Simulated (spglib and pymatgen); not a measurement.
Given:

```
CELL_PARAMETERS angstrom
     -3.41789     3.41789     5.63131
      3.41789    -3.41789     5.63131
      3.41789     3.41789    -5.63131
ATOMIC_POSITIONS crystal
  Sr 0.83126 0.33126 0.16252
  Sr 0.16874 0.66874 0.83748
  Sr 0.33126 0.16874 0.50000
  Sr 0.66874 0.83126 0.50000
  Sr 0.25000 0.25000 0.00000
  Sr 0.75000 0.75000 0.00000
  Al 0.75000 0.25000 0.50000
  Al 0.25000 0.75000 0.50000
  O  0.50583 0.00583 0.21550
  O  0.49417 0.99417 0.78450
  O  0.00583 0.79033 0.50000
  O  0.99417 0.20967 0.50000
  O  0.79033 0.29033 0.78450
  O  0.20967 0.70967 0.21550
  O  0.29033 0.50583 0.50000
  O  0.70967 0.49417 0.50000
  F  0.50000 0.50000 0.00000
  F  0.00000 0.00000 0.00000
```

### Question
Reduce this cell to its standard setting and name the space group.

### Answer
Tetragonal, point group 4/mmm, Pearson symbol tI36; the primitive cell holds 18 atoms. Sites, in one of the equivalent choices of origin:

Space group I4/mcm (No. 140); a = 6.8358 Å, b = 6.8358 Å, c = 11.2626 Å, α = 90.00°, β = 90.00°, γ = 90.00°

```
atom  site  symmetry       x       y       z
----  ----  --------  ------  ------  ------
Sr      8h      m.2m  0.1687  0.3313  0.0000
Sr      4a       422  0.0000  0.0000  0.2500
Al      4b      -42m  0.0000  0.5000  0.2500
O      16l       ..m  0.3578  0.1422  0.1481
F       4c     4/m..  0.0000  0.0000  0.0000
```

Structure: Materials Project mp-15736, relaxed with DFT. Analysis: spglib and pymatgen, 0.01 Å.
